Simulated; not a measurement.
C$_{2}$H$_{9}$Cl$_{2}$NSi$_{2}$, singlet, geometry from GFN2-xTB, with bond 13-6 at 2.4 times its length; SC-NEVPT2/STO-3G, CASSCF(2,3).

The program was given this input:
Input for the program:
```yaml
crystal:
  periodic: [false, false, false]
  atoms:
    - {symbol: Si, position_ang: [1.70725839, 0.21918966, 0.30178454]}
    - {symbol: Cl, position_ang: [1.54495177, 2.14341778, -0.29679059]}
    - {symbol: Cl, position_ang: [2.13584473, -0.92552836, -1.30688450]}
    - {symbol: C, position_ang: [0.05585438, -0.34455679, 1.06434969]}
    - {symbol: C, position_ang: [-1.12795054, -0.22685057, 0.09939649]}
    - {symbol: Si, position_ang: [-2.75547521, -0.78922794, 0.90137120]}
    - {symbol: N, position_ang: [-3.94010213, -0.73710619, -0.34631569]}
    - {symbol: H, position_ang: [2.82521748, 0.13202675, 1.23282924]}
    - {symbol: H, position_ang: [0.14049352, -1.38037325, 1.39681180]}
    - {symbol: H, position_ang: [-0.15348232, 0.24430947, 1.95903845]}
    - {symbol: H, position_ang: [-0.93095994, -0.82682728, -0.78979577]}
    - {symbol: H, position_ang: [-1.21295981, 0.80786361, -0.23773073]}
    - {symbol: H, position_ang: [-2.60340130, -4.14756932, 1.92530650]}
    - {symbol: H, position_ang: [-3.01240497, 0.06713611, 2.07446176]}
    - {symbol: H, position_ang: [-4.87435509, -1.04989200, -0.14111023]}
    - {symbol: H, position_ang: [-3.97465072, 0.05889675, -0.96248694]}
basis:
  gaussian:
    orbitals: STO-3G
magnetization: {spin_polarized: false}
correlation: {method: sc_nevpt2, electrons: all, active_space: {window: {electrons: 2, orbitals: 3}}}
```

Task: Write the output that the program gives for this input, abridged.

Result: 
```
Functional definition: HF
726 factors; integrals over basis functions are off by at most 3.7e-5 eV
mean field evaluation 1: about -43910.7937 eV, gradient 2.7e1 eV
mean field evaluation 2: about -43910.9801 eV, gradient 2.7e1 eV
mean field evaluation 4: about -43914.9520 eV, gradient 1.4e1 eV
mean field evaluation 8: about -43918.0917 eV, gradient 2.3e-1 eV
mean field evaluation 16: about -43916.4316 eV, gradient 1.0e0 eV
mean field -43918.08880019 eV, -1613.9599946570 hartree, gradient 2.7e-6 eV, S^2 0.000000; 1 other end points of the search recorded, 0 dependent functions left out; unrestricted orbitals would lower it
reference -43918.08880019 eV, -1613.9599946570 hartree; 45, 45 occupied and 15, 15 virtual orbitals, 726 factors
state -43923.24443912 eV, -1614.1494608932 hartree
state -43923.24443912 eV, -1614.1494608932 hartree; corrected -43929.34018795 eV, -1614.3734755308 hartree
WARN: 1 active orbitals are nearly empty or full. The corrections depend on them more than the energy does, and are more stable in an active space without them
Total energy: -43929.34018795 eV, -1614.3734755308 hartree
```
